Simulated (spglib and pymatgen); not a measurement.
Space group P-6 (No. 174); a = b = 9.315 Å, c = 3.605 Å, α = β = 90.00°, γ = 120.00°

```tsv
atom	site	symmetry	x	y	z
Tb	1e	-6..	0.6667	0.3333	0.0000
Tb	1d	-6..	0.3333	0.6667	0.5000
Mn	3j	m..	0.0489	0.6230	0.0000
Mn	3j	m..	0.2761	0.1211	0.0000
Mn	3k	m..	0.4352	0.0458	0.5000
Mn	3k	m..	0.1240	0.2274	0.5000
P	3j	m..	0.1188	0.4090	0.0000
P	3k	m..	0.4079	0.2831	0.5000
P	1a	-6..	0.0000	0.0000	0.0000
```

**Question.** Which reflections appear in the electron diffraction pattern down [210]?

**Answer.** one of each Friedel pair, out to 0.94 1/Å (kinematic intensities, thin crystal, no double diffraction; above 0.5 % of the strongest):

| hkl | g (1/Å) | d (Å) | I (%) |
|---|---|---|---|
| 2 -4 0 | 0.429 | 2.329 | 12 |
| 2 -4 1 | 0.511 | 1.956 | 2.5 |
| 2 -4 -1 | 0.511 | 1.956 | 2.5 |
| 002 | 0.555 | 1.802 | 100 |
| 3 -6 0 | 0.644 | 1.552 | 5.0 |
| 2 -4 2 | 0.702 | 1.425 | 4.7 |
| 2 -4 -2 | 0.702 | 1.425 | 4.7 |
| 3 -6 2 | 0.850 | 1.176 | 2.9 |
| 3 -6 -2 | 0.850 | 1.176 | 2.9 |
| 4 -8 0 | 0.859 | 1.164 | 2.1 |
| 4 -8 1 | 0.903 | 1.108 | 1.8 |
| 4 -8 -1 | 0.903 | 1.108 | 1.8 |
| 2 -4 3 | 0.936 | 1.068 | 0.6 |
| 2 -4 -3 | 0.936 | 1.068 | 0.6 |

Structure: Materials Project mp-1191573, relaxed with DFT. Analysis: spglib and pymatgen, 0.01 Å.
